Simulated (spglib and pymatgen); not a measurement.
Simulated powder pattern, Co Kα, λ = 1.79026 Å (kinematic, ideal powder, no thermal factors, no anomalous dispersion; the 14 strongest lines at most, above 1 %, up to 2θ = 90°):

```tsv
2θ (°)	I/Imax (%)
38.84	100
39.37	63
41.19	21
42.21	29
47.01	48
47.05	14
50.98	21
51.31	15
65.00	17
68.70	9.1
74.58	16
75.60	13
81.80	12
82.13	7.8
```

Q: Pick the candidate that matches the pattern.
(A) La(Sn2Rh)2, Pnma (No. 62), a = 18.7225 Å, b = 4.5928 Å, c = 7.2173 Å, α = β = γ = 90.00°
(B) Nd(Sn2Rh)2, Pnma (No. 62), a = 18.5341 Å, b = 4.4889 Å, c = 7.2202 Å, α = β = γ = 90.00°
(C) Ho2Sn5Rh3, Cmc2₁ (No. 36), a = 4.3915 Å, b = 26.5660 Å, c = 7.3404 Å, α = β = γ = 90.00°
(D) Dy2Sn5Rh3, Cmc2₁ (No. 36), a = 4.3980 Å, b = 26.5500 Å, c = 7.3345 Å, α = β = γ = 90.00°

A: B, Nd(Sn2Rh)2, Pnma (No. 62), a = 18.5341 Å, b = 4.4889 Å, c = 7.2202 Å, α = β = γ = 90.00°

Other candidates: Dy2Sn5Rh3, DFT-relaxed, Materials Project mp-1106269; La(Sn2Rh)2, DFT-relaxed, Materials Project mp-1193123; Ho2Sn5Rh3, DFT-relaxed, Materials Project mp-1188971.

Coordinates from mp-669722 of the Materials Project (computed, not measured). Worked out with spglib and pymatgen to 0.01 Å.
